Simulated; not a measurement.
**2H-YCl2 monolayer in a perpendicular field**

Aim: how the 2H-YCl2 monolayer screens a field along its normal, and what the field does to its bands. A positive field points along +c.

Method: plane-wave DFT, PBE-D3(BJ), built-in PAW, in the first sound run; inputs show where later runs differ.

## 1. The structure

The cell holds 3 atoms: 2 Cl and 1 Y. Cell: a = 3.745 Å, b = 3.745 Å, c = 38.398 Å, α = 90.0°, β = 90.0°, γ = 120.0°. Vacuum lies along c.

## 2. Relaxation

The starting cell is a guess, so the in-plane lattice and the atoms are relaxed first, with the slab cut off from its images along the normal.

input.yaml

```yaml
crystal:
  lattice:
    - [3.74484, 0.0, 0.0]
    - [-1.87242, 3.2431265731, 0.0]
    - [0.0, 0.0, 38.3983326639]
  atoms:
    - { symbol: Cl, position: [0.3333333333, 0.6666666667, 0.4518425358] }
    - { symbol: "Y", position: [0.0, 0.0, 0.5], spin: 1.0 }
    - { symbol: Cl, position: [0.3333333333, 0.6666666667, 0.5481574642] }
  periodic: [true, true, false]
magnetization:
  spin_polarized: true
kpoints:
  mp_grid: { grid: [12, 12, 1] }
hamiltonian:
  xc: pbe
  dispersion: d3bj
scf:
  occupations: { method: fermi_dirac, width: 0.05 }
  convergence: { dr2_threshold: 1.0e-09 }
relax:
  f_tol: 0.004
  max_steps: 90
  cell: {}
output:
  write_potential: true
  write_density: true
  volumetric_format: npy
```

Run with:

```
$ dft run input.yaml --threads 2 --pin off --max-ram 3072MiB --backend cpu --events-out ev --progress --plain --runs-dir out
```

Numbers of over 12 decimals in the logs are rounded to 6 here.

Output:

```text
Warning: relax.cell: scf.convergence.dr2_threshold = 1e-9 eV is looser than the 1.59876943614e-10 eV advised for a relaxation that steers and ends on the stress (1e-10 eV for each atom of the cell: 3, times the square of relax.cell.stress_2d_tol = 0.05 N/m over 13.7 Å (the atoms' height at the walk's start and 5 Å past either face), 3.650e-2 GPa, over a crystal's default 0.05). What an SCF threshold leaves in a stress goes as its square root, and in the free energy as the threshold itself, and one threshold admits the most on a small cell: [figures from the program's tests cut] Set scf.convergence.dr2_threshold to 1.59876943614e-10 eV or tighter. [rest of the remark cut]
Engine: dft, x86_64-unknown-linux-gnu
Pseudopotentials: kind: paw
Pseudopotential: Cl, paw, valence charge 7, recommended cutoff 420 eV (normal), Cl.paw
Pseudopotential: Y, paw, valence charge 11, recommended cutoff 420 eV (normal), Y.paw
Functional definition: PBE
  parameter kappa = 0.804
  parameter beta = 0.066725
  exchange = pbe_x(kappa = kappa, mu = beta*pi^2/3)
  correlation = pbe_c(beta = beta)
Crystal: 3 atoms, lattice volume = 466.347 Å³
Basis set: ecut = 420 eV, 9153 PW (Γ), exchange–correlation on 54×54×540 points (8 copies of the dense FFT grid, shifted against one another)
Bands: 17, of which v1, the nominal top of the filled ones, is band 13 counted from 1 (12 counted from 0)
Symmetry: 12 space group operations
Space group: P-6m2 (ITA 187), of the structure as read, at distance tolerance 7.8e-5 Å
Magnetic group: BNS 187.209 (UNI 1439), of the structure as read, at distance tolerance 7.8e-5 Å
k-points: 19 of 144 (time reversal used)
Non-local potential: Cl, projectors of the file, l = 0: 2, l = 1: 2, l = 2: 2
Non-local potential: Y, projectors of the file, l = 0: 3, l = 1: 2, l = 2: 2, l = 3: 1
PAW form: soft (Blöchl's): semilocal exchange-correlation on the pseudo side does not see the compensation charge
PAW one-centre angular grid: Cl, 110 points (default); XC on 64 Gauss nodes
PAW one-centre angular grid: Y, 590 points (default); XC on 64 Gauss nodes
Initial density: superposition of atomic densities (neutral atoms: chi_scale 0, normalization atom)
Starting moments: Σ|m| = 1 μB on 1 of 3 sites
Initial wavefunctions: pseudopotential atomic-orbital guess
Functional: x = pbe(κ = 0.804, μ = 0.219515), c = pbe(β = 0.066725)
SCF iter   1: F=—  HF=-6014.153035 eV  |F-HF|=—  |Δ(HF+E_count)|=         —  Δρ=6.26e-3 (↑6.26e-3 ↓5.33e-3)  dr2=7.81e-1  dr2_m=3.77e-2  M=0.893 μB ∫|m|=0.903 μB  β_m=0.30  ethr=3.10e-3  ⟨swp⟩=14.0  Hψ=5643  notcnv=0
Mixer restart at iter 1: flushing history
preconditioner: auto → LDOS  [metal: Δε(μ)=0.021 eV  Ē_g=7.543 eV  σ=0.050 eV  W_gap=0.10  n_scr=20 (ndim 8)  ℏωp=6.2 eV  f_vac=0.800  D(μ)=1.26/eV (n_scr^D=8)]
spin=Collinear: LDOS preconditioning applied to the charge; magnetization (m = ρ↑ − ρ↓) channel mixes plain (no charge-response kernel on spin).
SCF iter   2: F=—  HF=-6014.058825 eV  |F-HF|=—  |Δ(HF+E_count)|=   9.42e-2  Δρ=4.02e-3 (↑4.02e-3 ↓3.28e-3)  dr2=2.23e-1  dr2_m=2.20e-2  M=0.957 μB ∫|m|=0.966 μB  β_m=0.45  ethr=3.10e-3  ⟨swp⟩=2.9  Hψ=1322  notcnv=0
preconditioner: auto → Resta (q_TF=auto, 1.675 Å⁻¹)  ε∞=1.7  [insulator: Δε(μ)=0.148 eV  Ē_g=7.376 eV  σ=0.050 eV  W_gap=0.61  n_scr=20 (ndim 8)  ℏωp=6.2 eV  f_vac=0.802  D(μ)=0.62/eV (n_scr^D=6)  ε∞_Penn≈1.7  vacuum switching on, ρ_ref=3.9e-3 e/Å³]
spin=Collinear: Resta preconditioning applied to the charge; magnetization (m = ρ↑ − ρ↓) channel mixes plain (no charge-response kernel on spin).
SCF iter   3: F=—  HF=-6014.113867 eV  |F-HF|=—  |Δ(HF+E_count)|=         —  Δρ=1.54e-3 (↑1.54e-3 ↓1.45e-3)  dr2=1.45e-2  dr2_m=4.10e-3  M=0.996 μB ∫|m|=1.005 μB  β_m=0.45  ethr=8.91e-4  ⟨swp⟩=3.8  Hψ=1646  notcnv=0
SCF iter   4: F=—  HF=-6014.130030 eV  |F-HF|=—  |Δ(HF+E_count)|=   1.62e-2  Δρ=8.86e-4 (↑8.86e-4 ↓7.84e-4)  dr2=4.19e-3  dr2_m=1.42e-3  M=0.999 μB ∫|m|=1.008 μB  β_m=0.69  ethr=5.79e-5  ⟨swp⟩=2.6  Hψ=1394  notcnv=0
SCF iter   5: F=—  HF=-6014.137566 eV  |F-HF|=—  |Δ(HF+E_count)|=   7.54e-3  Δρ=1.57e-4 (↑1.35e-4 ↓1.57e-4)  dr2=7.48e-4  dr2_m=1.17e-5  M=1.000 μB ∫|m|=1.009 μB  β_m=0.60  ethr=1.68e-5  ⟨swp⟩=3.0  Hψ=1533  notcnv=0
SCF iter   6: F=—  HF=-6014.137467 eV  |F-HF|=—  |Δ(HF+E_count)|=   9.90e-5  Δρ=5.01e-5 (↑5.01e-5 ↓3.83e-5)  dr2=3.80e-5  dr2_m=1.42e-6  M=1.000 μB ∫|m|=1.009 μB  β_m=0.63  ethr=2.99e-6  ⟨swp⟩=2.7  Hψ=1117  notcnv=0
SCF iter   7: F=—  HF=-6014.137472 eV  |F-HF|=—  |Δ(HF+E_count)|=   4.90e-6  Δρ=1.74e-5 (↑1.58e-5 ↓1.74e-5)  dr2=2.34e-6  dr2_m=3.72e-7  M=1.000 μB ∫|m|=1.009 μB  β_m=0.72  ethr=1.52e-7  ⟨swp⟩=3.6  Hψ=1390  notcnv=0
SCF iter   8: F=—  HF=-6014.137474 eV  |F-HF|=—  |Δ(HF+E_count)|=   2.05e-6  Δρ=4.14e-6 (↑4.14e-6 ↓3.31e-6)  dr2=1.11e-7  dr2_m=3.37e-8  M=1.000 μB ∫|m|=1.008 μB  β_m=0.86  ethr=9.36e-9  ⟨swp⟩=3.2  Hψ=1330  notcnv=0
SCF iter   9: F=—  HF=-6014.137474 eV  |F-HF|=—  |Δ(HF+E_count)|=   1.25e-7  Δρ=7.41e-7 (↑7.41e-7 ↓5.89e-7)  dr2=3.03e-9  dr2_m=1.38e-9  M=1.000 μB ∫|m|=1.008 μB  β_m=0.91  ethr=4.46e-10  ⟨swp⟩=3.1  Hψ=1360  notcnv=0
SCF iter  10: F=-6014.137474 eV  HF=-6014.137474 eV  |F-HF|=2.11e-10  |Δ(HF+E_count)|=   6.61e-9  Δρ=9.91e-8 (↑9.91e-8 ↓8.05e-8)  dr2=2.30e-11  dr2_m=2.78e-11  M=1.000 μB ∫|m|=1.008 μB  ethr=4.00e-12  ⟨swp⟩=8.2  Hψ=5206  notcnv=0
SCF 1 converged in 10 iterations: F = -6014.137474 eV  dr2 = 2.30e-11
  greatest PAW one-centre occupation: 0.993 electrons in one spin orbital (limit 2), on the Y atom at site 1 (counted from 0), in its partial waves of l = 0
relax step   1: F+E_penalty+E_count = -6014.13747447 eV  Δ(F+E_penalty+E_count) = +0.000e0 eV  max|allowed force component| = 8.739e-1 eV/Å  Δτ_max = 0.0000 Å  P = -2.172 N/m  Ω = 466.347 Å³  fix = [c, alpha, beta]  reactions: c -0.000 N/m  (10 SCF iters, accepted)
Crystal: 3 atoms, lattice volume = 464.361 Å³
Basis set: ecut = 420 eV, 9117 PW (Γ), exchange–correlation on 54×54×540 points (8 copies of the dense FFT grid, shifted against one another)
Initial density: handed on by an earlier stage of this run
Starting moments: Σ|m| = 1 μB on 1 of 3 sites; this step starts from the density that it was given
Initial wavefunctions: those handed on with the density
iter 1 solved again at ethr=8.63e-4 eV; its pass at ethr=3.10e-3 eV (dr2=2.16e-1 eV) is discarded
SCF iter   1: F=—  HF=-6014.289905 eV  |F-HF|=—  |Δ(HF+E_count)|=         —  Δρ=2.03e-3 (↑2.00e-3 ↓2.03e-3)  dr2=2.33e-1  dr2_m=5.82e-4  M=0.988 μB ∫|m|=1.002 μB  β_m=0.30  ethr=8.63e-4  ⟨swp⟩=1.7  Hψ=5484  notcnv=0
[...]
SCF iter   7: F=—  HF=-6014.273319 eV  |F-HF|=—  |Δ(HF+E_count)|=   2.85e-8  Δρ=6.47e-7 (↑6.02e-7 ↓6.47e-7)  dr2=2.26e-9  dr2_m=9.85e-10  M=0.998 μB ∫|m|=1.012 μB  β_m=0.79  ethr=7.75e-11  ⟨swp⟩=3.2  Hψ=1405  notcnv=0
SCF iter   8: F=—  HF=-6014.273319 eV  |F-HF|=—  |Δ(HF+E_count)|=   4.00e-9  Δρ=1.35e-7 (↑1.35e-7 ↓9.32e-8)  dr2=6.13e-11  dr2_m=3.65e-11  M=0.998 μB ∫|m|=1.012 μB  β_m=0.89  ethr=9.02e-12  ⟨swp⟩=3.1  Hψ=1400  notcnv=0
SCF iter   9: F=-6014.273319 eV  HF=-6014.273319 eV  |F-HF|=3.09e-11  |Δ(HF+E_count)|=  2.30e-10  Δρ=1.93e-8 (↑1.93e-8 ↓1.42e-8)  dr2=2.01e-12  dr2_m=7.35e-13  M=0.998 μB ∫|m|=1.012 μB  ethr=1.00e-12  ⟨swp⟩=7.0  Hψ=4399  notcnv=0
SCF 3 converged in 9 iterations: F = -6014.273319 eV  dr2 = 2.01e-12
relax step   3: F+E_penalty+E_count = -6014.27331905 eV  Δ(F+E_penalty+E_count) = -2.929e-2 eV  max|allowed force component| = 4.969e-2 eV/Å  Δτ_max = 0.0721 Å  P = -0.475 N/m  Ω = 458.952 Å³  energy of the carried Pulay correction = +1.955e-5 eV  fix = [c, alpha, beta]  reactions: c -0.000 N/m  (9 SCF iters, accepted)
[...]
relax step   4: F+E_penalty+E_count = -6014.27517084 eV  Δ(F+E_penalty+E_count) = -1.852e-3 eV  max|allowed force component| = 1.293e-2 eV/Å  Δτ_max = 0.0004 Å  P = -0.172 N/m  Ω = 455.511 Å³  energy of the carried Pulay correction = +2.876e-5 eV  fix = [c, alpha, beta]  reactions: c -0.000 N/m  (7 SCF iters, accepted)
[...]
relax step   5: F+E_penalty+E_count = -6014.27545559 eV  Δ(F+E_penalty+E_count) = -2.848e-4 eV  max|allowed force component| = 7.800e-4 eV/Å  Δτ_max = 0.0010 Å  P = +0.004 N/m  Ω = 453.388 Å³  energy of the carried Pulay correction = +3.447e-5 eV  fix = [c, alpha, beta]  reactions: c +0.000 N/m  (7 SCF iters, accepted)
Basis set: ecut = 420 eV, 8889 PW (Γ), exchange–correlation on 50×50×540 points (8 copies of the dense FFT grid, shifted against one another)
Initial wavefunctions: pseudopotential atomic-orbital guess (no wavefunctions were taken with the density)
iter 1 solved again at ethr=7.18e-8 eV; its pass at ethr=3.10e-3 eV (dr2=1.79e-5 eV) is discarded
SCF iter   1: F=—  HF=-6014.275399 eV  |F-HF|=—  |Δ(HF+E_count)|=         —  Δρ=1.92e-6 (↑1.83e-6 ↓1.92e-6)  dr2=6.37e-9  dr2_m=2.04e-9  M=0.998 μB ∫|m|=1.012 μB  β_m=0.65  ethr=7.18e-8  ⟨swp⟩=6.8  Hψ=8832  notcnv=0
preconditioner: auto → Resta (q_TF=auto, 1.683 Å⁻¹)  ε∞=1.7  [insulator: Δε(μ)=0.403 eV  Ē_g=7.701 eV  σ=0.050 eV  W_gap=0.96  n_scr=20 (ndim 8)  ℏωp=6.3 eV  f_vac=0.812  D(μ)=0.03/eV (n_scr^D=0)  ε∞_Penn≈1.7  vacuum switching on, ρ_ref=4.3e-3 e/Å³]
spin=Collinear: Resta preconditioning applied to the charge; magnetization (m = ρ↑ − ρ↓) channel mixes plain (no charge-response kernel on spin).
SCF iter   2: F=—  HF=-6014.275422 eV  |F-HF|=—  |Δ(HF+E_count)|=   2.29e-5  Δρ=7.11e-7 (↑6.78e-7 ↓7.11e-7)  dr2=2.02e-9  dr2_m=3.11e-10  M=0.998 μB ∫|m|=1.012 μB  β_m=0.59  ethr=2.55e-11  ⟨swp⟩=4.8  Hψ=2092  notcnv=0
SCF iter   3: F=—  HF=-6014.275422 eV  |F-HF|=—  |Δ(HF+E_count)|=   2.68e-9  Δρ=3.20e-7 (↑3.08e-7 ↓3.20e-7)  dr2=3.79e-10  dr2_m=6.55e-11  M=0.998 μB ∫|m|=1.012 μB  β_m=0.60  ethr=8.06e-12  ⟨swp⟩=2.7  Hψ=1095  notcnv=0
SCF iter   4: F=-6014.275422 eV  HF=-6014.275422 eV  |F-HF|=7.64e-11  |Δ(HF+E_count)|=   1.23e-9  Δρ=3.99e-8 (↑3.95e-8 ↓3.99e-8)  dr2=6.50e-11  dr2_m=1.38e-12  M=0.998 μB ∫|m|=1.012 μB  ethr=1.52e-12  ⟨swp⟩=10.5  Hψ=4960  notcnv=0
SCF 6 converged in 4 iterations: F = -6014.275422 eV  dr2 = 6.50e-11
relax step   6: F+E_penalty+E_count = -6014.27542196 eV  Δ(F+E_penalty+E_count) = +3.363e-5 eV  max|allowed force component| = 7.928e-4 eV/Å  Δτ_max = 0.0000 Å  P = +0.004 N/m  Ω = 453.388 Å³  fix = [c, alpha, beta]  reactions: c +0.000 N/m  stress off target by 3.71e-3 N/m on what of the cell is left free  SCF on the basis re-selected at this cell (its energy is not comparable with the rows above)  (4 SCF iters)
basis re-selected at this cell: Δ(F+E_penalty+E_count) = +3.363e-5 eV, ΔP = -0.000 N/m vs the last step (what re-selecting the basis moved, of the pressure what is left beyond the Pulay correction that the steps carried, after the strain that the cell walked since its last selection, with what the two solves' SCF thresholds leave and, on support functions, any second-order correction that the steps lacked; it is no measure of the basis error at this ecutwfc). The dense FFT grid was sized anew with the basis: this SCF ran on 25×25×270 points, the steps before it on 27×27×270, so part of this shift can come from that change (see relax.cell in the input reference). [rest of the remark cut]
WARN: The output density's exchange-correlation potential varies sharply where the density is thin. Do not read a vacuum level from v_tot or v_xc, or from such a field of the output density. On a cell that repeats whose density bears no net charge and no dipole along the vacuum's axis use v_es (v_loc + v_h of the components); under efield.dipole_correction with no amplitude use v_es + v_field, which holds any externa [...]
SCF converged after 4 iterations
Magnetization: 0.9984 μB (12.9992 up, 12.0008 down)
Absolute magnetization: 1.0117 μB (∫|ρ↑−ρ↓|, with the PAW one-centre terms)
Spin contamination: 0.0022 ħ² per cell (⟨S²⟩ above its minimum at these occupations)
Per-site moments (μB) at R_I (Å): [(0.029854, 1.131470), (0.338835, 1.131470), (0.029854, 1.131470)]
Free energy (F): -6014.275422 eV
Harris-Foulkes:  -6014.275422 eV  (|F-HF|=7.64e-11)
Internal energy: -6014.274951 eV  (E = F + TS)
E sigma→0 (E₀):  -6014.275186 eV
Entropy (-TS):   -0.000471 eV (-0.157 meV/atom)
Fermi energy:    -3.969931 eV
--- Per-component energies (eV) ---
  E_band       = -462.911285
  E_kinetic    = 629.849643
  E_local      = -39326.824400  (includes V_loc(G=0)·N_el)
  E_nonlocal   = 106.584626
  E_hartree    = 19309.796495
  E_xc         = -389.155340
  E_vxc        = -445.245164  (∫ρ·V_xc dr)
  E_paw        = -4143.922135  (= ΣΔE_a)
  E_vpaw       = -46.869791  (= ΣTr[D̂ρ^β])
  E_aug_tail   = 0.000183  (compensation charges beyond the density's cutoff)
  E_ewald      = 17799.943556
  E_disp       = -0.547578  (pairwise vdW)
  E_smearing   = -0.000471  (= −TS)
  E_closure    = -0.000000  (closes the sum)
  Σ components = -6014.275422   (vs F -6014.275422, Δ=0.00e0)
--- Forces (eV/Å), atoms counted from 1 ---
  atom   1  Cl    -0.00000000     0.00000000    -0.00079275
  atom   2  Y     -0.00000000     0.00000000    -0.00000000
  atom   3  Cl     0.00000000     0.00000000     0.00079275
  max |Σ_I F_I| component: 4.90e-16 eV/Å
--- 2D stress c σ (N/m, compression-positive) ---
        0.003711      -0.000000      -0.000000
        0.000000       0.003711      -0.000000
       -0.000000      -0.000000       0.000000
  P = ½ c Tr σ = 0.0037 N/m
--- Band table (eV; the first three rows and the last of 38) ---
  k-point 0 ↑: bands = [... 9 lower, -8.8471, -8.6119, -8.6119, -4.1449, -2.5971, -2.5971, -2.5836, -1.5440]
  k-point 1 ↑: bands = [... 9 lower, -8.8398, -8.6619, -8.6339, -4.1978, -2.6044, -2.5173, -2.3100, -1.6833]
  k-point 2 ↑: bands = [... 9 lower, -8.8231, -8.7926, -8.6951, -4.3887, -2.4975, -2.2697, -1.7959, -1.6200]
  k-point 18 ↓: bands = [... 9 lower, -9.6534, -9.2996, -8.9061, -2.8640, -1.2286, -0.7739, -0.3916, -0.0491]
  the weakly bound empty levels are not read free of the cell's end (no_gap_told)
--- Relaxed structure (5 steps of the walk, 5 accepted, 1 SCFs on fresh bases) ---
  F+E_penalty+E_count = -6014.27542196 eV   max|allowed force component| = 7.928e-4 eV/Å   (the final SCF, on the basis selected at the relaxed cell)
  cell:  # Å, volume = 453.3882 Å³
    - [3.692441, -2.908702504379947e-18, 0]
    - [-1.846221, 3.197748, 0]
    - [0, 0, 38.3983326639]
  atoms:
    - { symbol: Cl, position: [0.333333, 0.666667, 0.455050] }
    - { symbol: Y, position: [0, -2.8783559898885975e-17, 0.5] }
    - { symbol: Cl, position: [0.333333, 0.666667, 0.544950] }
```

Run time: 65 s. Hardware: 2 threads of Intel Xeon Platinum 8488C (Sapphire Rapids), shared host; peak memory 0.85 GiB; 2 min of CPU time.

Step by step:

| step | energy less that of the first step (eV) | largest force component (eV/Å) | volume (Å³) |
| --- | --- | --- | --- |
| 1 | 0.0000 | 0.8739 | 466.35 |
| 2 | -0.1066 | 0.4321 | 464.36 |
| 3 | -0.1358 | 0.0497 | 458.95 |
| 4 | -0.1377 | 0.0129 | 455.51 |
| 5 | -0.1380 | 0.0008 | 453.39 |
| 6* | -0.1379 | 0.0008 | 453.39 |

Relaxation steps marked * repeat the geometry before them on a plane-wave basis chosen anew for their cell, so energy and pressure can jump there.

Forces are held to the 12 operations that the run works with; a distortion that breaks them can't arise in this run.

| cell as run | before | after | change |
| --- | --- | --- | --- |
| a (Å) | 3.745 | 3.692 | -1.4 % |
| b (Å) | 3.745 | 3.692 | -1.4 % |

The atoms that moved most (Å, along periodic axes as changes of fractional coordinates times the final cell, across vacuum about the mean position):

| atom | dx | dy | dz | length |
| --- | --- | --- | --- | --- |
| Cl1 | 0.000 | 0.000 | 0.123 | 0.123 |
| Cl3 | 0.000 | 0.000 | -0.123 | 0.123 |

Final coordinates:

```xyz
3
Lattice="3.6924 0.0000 0.0000 -1.8462 3.1977 0.0000 0.0000 0.0000 38.3983" Properties=species:S:1:pos:R:3
Cl    0.0000    2.1318   17.4732
Y     0.0000    0.0000   19.1992
Cl    0.0000    2.1318   20.9252
```

This step gave:

```
energy at zero smearing : -6014.2752 eV
total moment            : 0.9984 μB
site moments            : 0.02985, 0.3388, 0.02985 μB
```

Site moment by atom:

| atom | site moment (μB) |
| --- | --- |
| Cl1 | 0.030 |
| Y2 | 0.339 |
| Cl3 | 0.030 |

The lattice constant a goes from 3.745 to 3.692 Å.

(Part 1 of 3 ends here.)

[Logs are printed without paths, hosts, clocks, repeated set-up lines and the standing remarks that a program may print on its own settings, such as how far it seeks lower states.]

[Hosts, paths, dates, database ids (printed as entryN), source tags and the programs' standing remarks are cut or masked in the printed files.]

[Maps of the electrostatic potential energy from the program leave out the sawtooth potential of an applied field or a dipole correction, so their vacuum need not be flat; planar profiles and work functions include it.]
